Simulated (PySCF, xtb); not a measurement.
Si(F)2(Br)(Me) (CH3BrF2Si), SMILES C[Si](F)(F)Br.

GFN2-xTB (xtb) at its own geometry gives an orbital gap of 6.95 eV and a dipole moment of 4.72 D.

Coordinates come from a r2SCAN-D4/def2-SVP optimisation.

### Question
What does PySCF with CAM-B3LYP/def2-TZVP give? (The exact figures need the calculation; the answer reports its results.)

### Answer
gap 11.70 eV (levels -10.33 and 1.37 eV), dipole 2.39 D.
